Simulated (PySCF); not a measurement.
C2H3ClO2Si. Atoms are numbered in the order given.

```xyz
9

Cl     2.0116    -0.4505     0.0000
Si     0.2893     0.6557     0.0000
O     -0.7458     0.2065     1.2459
C     -1.8214    -0.4309     0.6697
C     -1.8214    -0.4309    -0.6697
O     -0.7458     0.2065    -1.2459
H      0.6520     2.0825     0.0000
H     -2.5549    -0.8684     1.3448
H     -2.5549    -0.8684    -1.3448
```
Charge 0, spin multiplicity 1.

Geometry: PBE0-D3(BJ)/def2-SVP. This is a generated structure with no PubChem entry under its InChIKey; it may be hypothetical.

Method: PySCF with B3LYP/def2-TZVP.

The molecule is in vacuum.

The total energy is -978.41200 hartree, the point group is Cs and the highest occupied level comes out as -6.33 eV. The lowest empty level comes out as -0.03 eV and the orbital gap is 6.30 eV. The dipole moment comes out as 1.02 D and the quadrupole, principal values (traceless, Buckingham form, about the centre of nuclear charge) is -4.03, -3.02, 7.06 D·Å. The mean static polarisability is 59.2 bohr³ (8.78 Å³) and the polarisability, principal values is 51.7, 55.7, 70.3 bohr³.
